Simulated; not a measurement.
A geometry optimisation was started from the structure below. [GeH3(tBu)]+, start shape: seesaw, trans H/H.

```xyz
17

Ge     0.8895    -1.6948    -0.0021
C     -0.1129     0.0414    -0.0021
C     -0.7017     0.2803     1.3843
C     -1.2354    -0.0218    -1.0322
C      0.8444     1.1761    -0.3511
H      2.3862    -1.6948    -0.0021
H      0.8895    -1.6948    -1.5037
H      0.8895    -1.6948     1.4967
H     -1.2592     1.2191     1.4077
H     -1.3811    -0.5260     1.6580
H      0.0889     0.3351     2.1320
H     -1.9313    -0.8254    -0.7922
H     -0.8330    -0.2028    -2.0297
H     -1.7910     0.9159    -1.0527
H      1.2642     1.0362    -1.3483
H      1.6674     1.2157     0.3661
H      0.3261     2.1356    -0.3286
```
Charge +1, spin multiplicity 2.

Describe the outcome of relaxing it with PBE0/def2-TZVP, unrestricted.

After 16 energy evaluations the energy has fallen by 52.6 kcal/mol and the intended bonds are there, in a shape that is four-coordinate with largest angles of 117° and 117°. The end point (C3v): minimum.

Final geometry:
Bonds (Å): Ge1–C2 2.301, Ge1–H6 1.525, Ge1–H7 1.524, Ge1–H8 1.525, C2–C3 1.493, C2–C4 1.493, C2–C5 1.493, C3–H9 1.103, C3–H10 1.091, C3–H11 1.091, C4–H12 1.091, C4–H13 1.091, C4–H14 1.103, C5–H15 1.091, C5–H16 1.091, C5–H17 1.103; angles (°): C2–Ge1–H6 100.1, C2–Ge1–H7 100.1, C2–Ge1–H8 100.1, H6–Ge1–H7 117.0, H6–Ge1–H8 117.0, H7–Ge1–H8 117.0, Ge1–C2–C3 99.9, Ge1–C2–C4 99.9, Ge1–C2–C5 99.9, C3–C2–C4 117.1, C3–C2–C5 117.1, C4–C2–C5 117.1, C2–C3–H9 106.6, C2–C3–H10 113.4, C2–C3–H11 113.4, H9–C3–H10 106.3, H9–C3–H11 106.2, H10–C3–H11 110.5, C2–C4–H12 113.4, C2–C4–H13 113.3, C2–C4–H14 106.6, H12–C4–H13 110.5, H12–C4–H14 106.2, H13–C4–H14 106.3, C2–C5–H15 113.3, C2–C5–H16 113.4, C2–C5–H17 106.6, H15–C5–H16 110.5, H15–C5–H17 106.2, H16–C5–H17 106.3.

At the end point <S²> = 0.75. Bonds are judged by distance (1.2 times the sum of covalent radii, 1.32 for bridging hydrogen, 1.5 where pieces are held stiffly; atoms across a flat four-ring of two O, N, S or halogen bridges, and doubly bridged s-block atoms, are not joined).
